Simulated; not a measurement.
Output of an unnamed-code run (abridged):

```
WARN basis.ecutwfc = 420 eV, the default
WARN dft: RAYON_NUM_THREADS=1 ignored (pool sized by the plan → 1); use --threads N
basis.fft_grid_basis auto: the FFT boxes are laid along the combinations [[1, 0, -1], [0, 1, -1], [0, 0, 1]] of the cell's own vectors, 2.304, 2.304 and 3.913 …
Pseudopotentials: kind: paw
Pseudopotential: Fe, paw, valence charge 16
Pseudopotential: Co, paw, valence charge 17
Crystal: 2 atoms, lattice volume = 16.915 Å³
Basis set: ecut = 420 eV, 337 PW (Γ), FFT grids on a1−a3, a2−a3, a3, exchange–correlation on 32×32×54 points (8 copies of the dense FFT grid, shifted against one another)
Bands: 24, of which v1, the nominal top of the filled ones, is band 17 counted from 1 (16 counted from 0)
Symmetry: 12 space group operations
Space group: R-3m (ITA 166), of the structure as read, at distance tolerance 2.6e-5 Å
Magnetic group: BNS 166.97 (UNI 1327), of the structure as read, at distance tolerance 2.6e-5 Å
k-points: 231 of 2197
Initial density: superposition of atomic densities (chi_scale 0.1, normalization cell)
Starting moments: Σ|m| = 7 μB on 2 of 2 sites
Initial wavefunctions: pseudopotential atomic-orbital guess
Eigensolver: davidson
Functional: x = pbe(κ = 0.804, μ = 0.2195149727645171), c = pbe(β = 0.06672455060314922)
SCF iter   1: F=—  HF=-9607.229073 eV  |F-HF|=—  |Δ(HF+E_count)|=         —  Δρ=5.08e-1 (↑5.08e-1 ↓2.98e-1)  dr2=5.56e0  dr2_m=2.47e1  M=1.189 μB ∫|m|=1.228 μB  β_m=0.30  ethr=3.10e-3  ⟨swp⟩=4.8  Hψ=40625  notcnv=0
Mixer restart at iter 1: flushing history
all-band conjugate gradients solve this SCF's bands
preconditioner: auto → none
SCF iter   2: F=—  HF=-9603.845125 eV  |F-HF|=—  |Δ(HF+E_count)|=    3.38e0  Δρ=2.83e-1 (↑2.83e-1 ↓2.32e-1)  dr2=5.01e-1  dr2_m=1.02e1  M=1.476 μB ∫|m|=1.509 μB  β_m=0.53  ethr=3.10e-3  ⟨swp⟩=3.5  Hψ=24412  notcnv=0  defer=777
SCF iter   3: F=—  HF=-9606.320697 eV  |F-HF|=—  |Δ(HF+E_count)|=    2.48e0  Δρ=2.15e-1 (↑2.15e-1 ↓7.74e-2)  dr2=3.25e0  dr2_m=2.76e0  M=0.631 μB ∫|m|=0.679 μB  β_m=0.47  ethr=1.52e-3  ⟨swp⟩=3.0  Hψ=23771  notcnv=0  defer=769
   [... lines left out ...]
SCF iter  22: F=—  HF=-9605.491037 eV  |F-HF|=—  |Δ(HF+E_count)|=   7.10e-9  S|Δr|=    0.00e0  Δρ=2.13e-5 (↑1.27e-5 ↓2.13e-5)  dr2=2.01e-7  dr2_m=3.06e-9  M=-0.000 μB ∫|m|=0.000 μB  β_m=0.71  ethr=7.22e-11  ⟨swp⟩=3.1  Hψ=24979  notcnv=0  recentre
SCF iter  23: F=—  HF=-9605.491037 eV  |F-HF|=—  |Δ(HF+E_count)|=   7.64e-9  S|Δr|=    0.00e0  Δρ=3.91e-6 (↑3.91e-6 ↓2.11e-6)  dr2=1.13e-9  dr2_m=1.27e-9  M=-0.000 μB ∫|m|=0.000 μB  β_m=0.85  ethr=7.22e-11  ⟨swp⟩=2.1  Hψ=30626  notcnv=0
SCF iter  24: F=—  HF=-9605.491037 eV  |F-HF|=—  |Δ(HF+E_count)|=   1.49e-9  S|Δr|=    0.00e0  Δρ=3.40e-6 (↑3.40e-6 ↓1.62e-6)  dr2=3.06e-9  dr2_m=3.29e-10  M=-0.000 μB ∫|m|=0.000 μB  β_m=0.85  ethr=3.43e-12  ⟨swp⟩=2.6  Hψ=21759  notcnv=0
SCF iter  25: F=-9605.491037 eV  HF=-9605.491037 eV  |F-HF|=6.11e-10  |Δ(HF+E_count)|=  6.40e-10  S|Δr|=    0.00e0  Δρ=1.36e-6 (↑1.36e-6 ↓1.00e-6)  dr2=6.57e-10  dr2_m=1.69e-11  M=-0.000 μB ∫|m|=0.000 μB  ethr=3.43e-12  ⟨swp⟩=2.5  Hψ=21501  notcnv=0
SCF 1 converged in 25 iterations: F = -9605.491037 eV  dr2 = 6.57e-10
WARN: the starting moments were not kept: the SCF closed with an absolute magnetisation of 1.9e-5 μB, where they sum to 7 μB in size (2 sites) …
Stability not checked (fill_not_monotonic)
SCF converged after 25 iterations
Magnetization: -0.0000 μB (16.5000 up, 16.5000 down)
Absolute magnetization: 0.0000 μB (∫|ρ↑−ρ↓|, with the PAW one-centre terms)
Spin contamination: 0.0000 ħ² per cell (⟨S²⟩ above its minimum at these occupations)
Per-site moments (μB) at R_I (Å): [(-1.3985159145570732e-5, 0.9365717628523679), (5.1491490173887456e-6, 0.9365717628523679)]
Free energy (F): -9605.491037 eV
Harris-Foulkes:  -9605.491037 eV  (|F-HF|=6.11e-10)
Internal energy: -9605.493358 eV  (E = F + TS)
E sigma→0 (E₀):  -9605.491618 eV
Entropy (-TS):   0.002321 eV (1.160 meV/atom)
Fermi energy:    25.686507 eV
--- Per-component energies (eV) ---
  E_band       = -245.591917
  E_kinetic    = 827.097349
  E_local      = -4165.101466  (includes V_loc(G=0)·N_el)
  E_nonlocal   = 665.984773
  E_hartree    = 1789.980461
  E_xc         = -284.269643
  E_vxc        = -367.050235  (∫ρ·V_xc dr)
  E_paw        = -2879.981093  (= ΣΔE_a)
  E_vpaw       = -786.484928  (= ΣTr[D̂ρ^β])
  E_aug_tail   = 0.000880  (compensation charges beyond the density's cutoff)
  E_ewald      = -5559.204619
  E_smearing   = 0.002321  (= −TS)
  E_closure    = 0.000000  (closes the sum)
   [... lines left out ...]
--- Stress (GPa, compression-positive) ---
       74.909922       0.000000      -0.000000
        0.000000      74.909922      -0.000002
       -0.000000      -0.000002      98.528057
  P = ⅓ Tr σ = 82.7826 GPa (827.826 kbar)
  The stress holds the Pulay correction. Without it, at fixed plane waves, as pw.x and ABINIT print it: P = 82.5751 GPa
--- Band table (eV; the first three rows and the last of 462) ---
  k-point 0 ↑: bands = ["-69.8967", "-61.7267", "-33.2720", "-32.8645", "-32.8645", "-27.7930", "-27.3434", "-27.3434", "15.3123", "19.4502", "22.9608", "22.9608", "23.2248", "23.2248", "23.4120", "25.1958", "25.1958", "25.8369", "26.6412", [...]
  k-point 1 ↑: bands = ["-69.8909", "-61.7179", "-33.2650", "-32.8969", "-32.8720", "-27.7889", "-27.3907", "-27.3542", "15.5766", "19.6369", "22.8003", "23.0664", "23.0847", "23.3275", "23.4894", "24.7872", "25.1345", "25.2344", "26.5815", [...]
  k-point 2 ↑: bands = ["-69.8749", "-61.6937", "-33.2458", "-32.9863", "-32.8929", "-27.7775", "-27.5207", "-27.3841", "16.3360", "20.1463", "22.3233", "22.6954", "23.3956", "23.6323", "23.6628", "23.8410", "24.8640", "25.3754", "26.4165", [...]
  k-point 230 ↓: bands = ["-69.8894", "-61.7200", "-33.2303", "-32.8972", "-32.8715", "-27.8395", "-27.3906", "-27.3553", "18.0170", "18.4534", "22.3883", "22.6007", "23.3656", "23.4720", "23.7993", "24.0013", "24.7448", "24.9462", "25.7596", [...]
```

The structure:

```
CELL_PARAMETERS angstrom
      1.15185     0.66502     3.68024
     -1.15185     0.66502     3.68024
      0.00000    -1.33005     3.68024
ATOMIC_POSITIONS crystal
  Fe 0.00000 0.00000 0.00000
  Co 0.50000 0.50000 0.50000
```
Moments meant for the start (each program seeds them in its own way; μB, in the order of the atoms Fe Co): 4.0 3.0.

### Question
Reconstruct the input of this run.

### Answer
Other spellings and defaults could give the same log, and not every line can be read from it. The input that was run (DFT, PBE, plane waves, default PAW files):

Input for the unnamed code:
```yaml
crystal:
  lattice:
    - [1.151853, 0.665022, 3.680242]
    - [-1.151853, 0.665022, 3.680242]
    - [0.000000, -1.330046, 3.680242]
  atoms:
    - { symbol: Fe, position: [0.000000, 0.000000, 0.000000], spin: 4.0 }
    - { symbol: Co, position: [0.500000, 0.500000, 0.500000], spin: 3.0 }
kpoints:
  mp_grid: { grid: [13, 13, 13] }
hamiltonian:
  xc: pbe
  pseudopotentials: { kind: paw }
magnetization:
  spin_polarized: true
scf:
  occupations: { method: methfessel_paxton, width: 0.0147 Ry }
output:
  forces: true
  eigenvalues: true
  stress: true
```

The starting cell was generated: these elements placed on a structure prototype, without a prior relaxation; it need not be a known phase or ordering of this composition. Its lattice was rescaled by a random factor within 2.5 % of one. The starting moments vanished: the run ended non-magnetic, which need not be the lowest state. The program warned that a starting moment was not kept. With a pressure of about 83 GPa the cell is away from its equilibrium volume at this level. The unnamed code's pressure includes its estimate of the finite-basis (Pulay) stress.

The unnamed code is a quantum-chemistry and plane-wave program.
